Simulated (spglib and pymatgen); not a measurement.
An unreduced description of a crystal follows.

```yaml
crystal:
  lattice:
    - [3.48121, -8.04414, 11.22613]
    - [7.53386, 0.04338, 4.82339]
    - [-2.69956, 1.36435, 4.20429]
  atoms:
    - { symbol: O, position: [0.48778, 0.52872, 0.02187] }
    - { symbol: O, position: [0.73738, 0.03572, 0.68537] }
    - { symbol: O, position: [0.87898, 0.16292, 0.04377] }
    - { symbol: O, position: [0.37898, 0.89412, 0.57257] }
    - { symbol: O, position: [0.23738, 0.30452, 0.21417] }
    - { symbol: O, position: [0.62858, 0.88792, 0.23607] }
    - { symbol: O, position: [0.31228, 0.93032, 0.11767] }
    - { symbol: O, position: [0.98778, 0.31072, 0.37687] }
    - { symbol: O, position: [0.83738, 0.47642, 0.93967] }
    - { symbol: O, position: [0.50558, 0.10122, 0.85087] }
    - { symbol: O, position: [0.80408, 0.93852, 0.14027] }
    - { symbol: O, position: [0.12858, 0.66992, 0.88107] }
    - { symbol: O, position: [0.61078, 0.49602, 0.40707] }
    - { symbol: O, position: [0.57128, 0.72862, 0.80617] }
    - { symbol: O, position: [0.27898, 0.53482, 0.31827] }
    - { symbol: O, position: [0.07128, 0.94382, 0.42557] }
    - { symbol: O, position: [0.54508, 0.25482, 0.45177] }
    - { symbol: O, position: [0.04508, 0.47002, 0.83237] }
    - { symbol: O, position: [0.00558, 0.70262, 0.51227] }
    - { symbol: O, position: [0.81228, 0.26012, 0.63207] }
    - { symbol: O, position: [0.11078, 0.09742, 0.74567] }
    - { symbol: O, position: [0.30408, 0.26832, 0.62587] }
    - { symbol: O, position: [0.77898, 0.72222, 0.49807] }
    - { symbol: O, position: [0.33738, 0.66382, 0.75987] }
    - { symbol: Te, position: [0.95758, 0.20502, 0.69167] }
    - { symbol: Te, position: [0.15878, 0.50382, 0.56627] }
    - { symbol: Te, position: [0.45758, 0.69482, 0.76747] }
    - { symbol: Te, position: [0.65878, 0.99362, 0.49047] }
    - { symbol: Tm, position: [0.17418, 0.20042, 0.97327] }
    - { symbol: Tm, position: [0.94218, 0.93242, 0.28467] }
    - { symbol: Tm, position: [0.67418, 0.26622, 0.05267] }
    - { symbol: Tm, position: [0.34528, 0.41632, 0.85957] }
    - { symbol: Tm, position: [0.77108, 0.49052, 0.39837] }
    - { symbol: Tm, position: [0.84528, 0.70812, 0.82417] }
    - { symbol: Tm, position: [0.44218, 0.99822, 0.20527] }
    - { symbol: Tm, position: [0.27108, 0.78232, 0.43377] }
```

Task: Find the space group, the conventional cell and the occupied Wyckoff positions.

Result: Orthorhombic, point group 222, Pearson symbol oP36; the primitive cell holds 36 atoms. Sites, in one of the equivalent choices of origin:

Space group P2₁2₁2₁ (No. 19); a = 5.179 Å, b = 8.946 Å, c = 9.798 Å, α = 90.00°, β = 90.00°, γ = 90.00°

| atom | site | symmetry | x | y | z |
|---|---|---|---|---|---|
| Tm | 4a | 1 | 0.0177 | 0.8959 | 0.0371 |
| Tm | 4a | 1 | 0.4603 | 0.2171 | 0.1340 |
| Te | 4a | 1 | 0.0379 | 0.5051 | 0.1494 |
| O | 4a | 1 | 0.0899 | 0.1563 | 0.4708 |
| O | 4a | 1 | 0.1693 | 0.0507 | 0.1974 |
| O | 4a | 1 | 0.1903 | 0.3576 | 0.2631 |
| O | 4a | 1 | 0.6775 | 0.1410 | 0.3204 |
| O | 4a | 1 | 0.7644 | 0.3844 | 0.0708 |
| O | 4a | 1 | 0.2428 | 0.4149 | 0.0041 |

Structure: Materials Project mp-780172, relaxed with DFT. Worked out with spglib and pymatgen to 0.01 Å.
